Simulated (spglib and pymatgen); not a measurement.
Space group Fd-3m, origin choice 1 (No. 227); a = b = c = 10.832 Å, α = β = γ = 90.00°

| atom | site | symmetry | x | y | z |
|---|---|---|---|---|---|
| Ni | 32e | .3m | 0.3332 | 0.3332 | 0.3332 |
| Ni | 16c | .-3m | 0.1250 | 0.1250 | 0.1250 |
| Mo | 48f | 2.mm | 0.0000 | 0.0000 | 0.3008 |
| C | 8b | -43m | 0.5000 | 0.5000 | 0.5000 |

### Question
How many optical modes are there at Γ, of which symmetry, and which show in IR and Raman spectra?

### Answer
Point group m-3m, 26 atoms in the primitive cell, 78 modes. Γ = 2A1g + 2Eg + 3T1g + 6T2g + 3A2u + 3Eu + 8T1u + 4T2u. Acoustic: T1u. IR active: 7T1u. Raman active: 2A1g + 2Eg + 6T2g. Silent: 3T1g + 3A2u + 3Eu + 4T2u. (Labels as in phonopy's character tables, standard setting.)

The structure is the DFT-relaxed one (GGA, GGA+U or r2SCAN) of Materials Project entry mp-30052. Analysis: spglib and pymatgen, 0.01 Å.
